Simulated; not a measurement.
Species: MoF2, net charge 0, quintet state. SMILES: [F][Mo][F]
Geometry: optimised at B3LYP-D3(BJ)/def2-TZVP.

Quantity: vertical ionisation energy to the quartet, in eV. Set-up: def2 sets with scalar-relativistic core potentials past Kr; each state is the SCF solution reached for its charge and spin; valence correlation only (noble-gas shells and the d and f shells of earlier blocks); six Cartesian d functions in 6-31G* and its kin unless marked 5d; LANL2DZ with its own core potentials from Na on; dispersion terms only where a functional's name holds one; UHF or UKS for open shells; spin-orbit terms left out; STO-3G and 3-21G all-electron and non-relativistic. Ab initio and DFT rows: single points at B3LYP-D3(BJ) geometries. The spin state of an ion or metal species was assumed, not searched.

```csv
level,program,vertical ionisation energy to the quartet (eV)
HF/6-31G* with LANL2DZ past Ar,unnamed code,8.73
PBE/6-31G* with LANL2DZ past Ar,unnamed code,8.62
B3LYP/STO-3G,unnamed code,4.56
B3LYP/3-21G,unnamed code,8.41
B3LYP/6-31G* with LANL2DZ past Ar,unnamed code,8.80
MP2/6-31G* with LANL2DZ past Ar,unnamed code,8.36
wB97M-V/def2-TZVPD,unnamed code,8.94
```

No value to compare with is used here. The 6 habitual levels span 4.56 (B3LYP/STO-3G) to 8.80 eV (B3LYP/6-31G* with LANL2DZ past Ar); wB97M-V/def2-TZVPD gives 8.94.

The levels are drawn from those run, B3LYP/6-31G* more often than the rest, none by its result; left out are runs that failed, that the program found above a lower state of the same kind, or whose <S^2> lies over 0.5 above the pure value.
